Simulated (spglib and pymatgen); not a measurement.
The cell below is in an arbitrary setting: basis, origin, orientation and order of atoms are not standard.

```
AlAs3S5Cl4
1.0
    7.50522    15.61481    -5.43706
    2.53397     5.61436   -10.24448
   -4.01104     4.60469   -10.51389
Al As Cl S
2 6 8 10
Direct
  0.86791   0.22518   0.29823
  0.36791   0.62678   0.83643
  0.70021   0.48278   0.59783
  0.03561   0.81198   0.93323
  0.36791   0.45088   0.34433
  0.20021   0.03998   0.20143
  0.53561   0.36918   0.53683
  0.86791   0.40108   0.79033
  0.86791   0.54938   0.97203
  0.36791   0.83688   0.80033
  0.54241   0.32548   0.87133
  0.69341   0.52648   0.26333
  0.86791   0.01508   0.33433
  0.19341   0.02348   0.52233
  0.04241   0.82848   0.61233
  0.36791   0.30258   0.16263
  0.54701   0.27858   0.42323
  0.04701   0.85698   0.06963
  0.86791   0.62588   0.44993
  0.86791   0.41678   0.50123
  0.86791   0.91338   0.93483
  0.68881   0.57338   0.71143
  0.36791   0.43518   0.63343
  0.36791   0.93858   0.19983
  0.36791   0.22608   0.68473
  0.18881   0.99498   0.06503
```

Problem. Determine the space group and list the independent atoms.

Solution. Monoclinic, point group 2/m, Pearson symbol mP26; the primitive cell holds 26 atoms. Sites, in one of the equivalent choices of origin:

Space group P2₁/m (No. 11); a = 6.6279 Å, b = 10.1934 Å, c = 11.9537 Å, α = 90.00°, β = 104.24°, γ = 90.00°

```tsv
atom	site	symmetry	x	y	z
Al	2e	m	0.4809	0.2500	0.2801
As	4f	1	0.0518	0.5823	0.3304
As	2e	m	0.0270	0.7500	0.0519
S	4f	1	0.0732	0.0709	0.8624
S	2e	m	0.3161	0.7500	0.3253
S	2e	m	0.3674	0.7500	0.1675
S	2e	m	0.1175	0.2500	0.6049
Cl	2e	m	0.5170	0.2500	0.1061
Cl	2e	m	0.1547	0.2500	0.2781
Cl	4f	1	0.6205	0.0755	0.3720
```

Structure: Materials Project mp-558360, relaxed with DFT. Worked out with spglib and pymatgen to 0.01 Å.
